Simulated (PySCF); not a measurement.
Isomers of C2H6N2O. Isolated molecules, 0 K electronic values unless said otherwise. One relaxed conformer stands for each flexible species; it need not be the lowest. Strings in code marks are SMILES.

Level of theory: PySCF 2.14.0 with r2SCAN-D4/def2-TZVP. Delta-SCF ions had no search for a lower state. Excitations are Tamm–Dancoff values on a coarser integration grid. The basis has no diffuse functions, so Rydberg states are missing or too high.

A: `N/C(CO)=N\[H]` (N–C–C–O torsion -159°, C–C–O–H torsion 72°)
B: `[H]/N=C/NCO`
C: `NCNC=O`
D: `NC/N=C/O`

### Question
Pick the species with the highest T1 excitation (TDA).

### Answer
C (5.25 eV); next is A (4.88 eV).
